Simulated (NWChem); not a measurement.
CH$_{6}$F$_{2}$Si$_{2}$; SMILES FC(F)[SiH2][SiH3]

```xyz
11

F     -0.3315     1.3913    -1.4186
C      0.2565     1.4273    -0.1721
F     -0.7427     1.6402     0.7538
Si     1.0736    -0.2830     0.1786
Si    -0.6014    -1.9234     0.0490
H      0.9164     2.3037    -0.1475
H      1.6982    -0.2241     1.5291
H      2.1457    -0.4945    -0.8331
H     -1.2129    -1.9281    -1.3059
H     -0.0150    -3.2663     0.3142
H     -1.6610    -1.6571     1.0570
```
Atoms are numbered in this order, from 1.

Program: NWChem. Pople sets run with spherical d functions. STO-3G and 3-21G are far too small for this property and stand as cheap habits. Geometry: optimised at B3LYP/6-31G* (spherical d). B3LYP is NWChem's, with the RPA form of VWN correlation. Field at 589 nm.

```json
[
 {"level": "B3LYP/STO-3G", "isotropic polarisability (bohr³)": "[?]", "anisotropy (bohr³)": "[?]"},
 {"level": "B3LYP/6-31G*", "isotropic polarisability (bohr³)": "62.4", "anisotropy (bohr³)": "20.5"},
 {"level": "B3LYP/def2-SVP", "isotropic polarisability (bohr³)": "66.1", "anisotropy (bohr³)": "17.3"}
]
```

### Question
What belongs in the gaps?

### Answer

- B3LYP/STO-3G, isotropic polarisability (bohr³): 33.0
- B3LYP/STO-3G, anisotropy (bohr³): 9.5
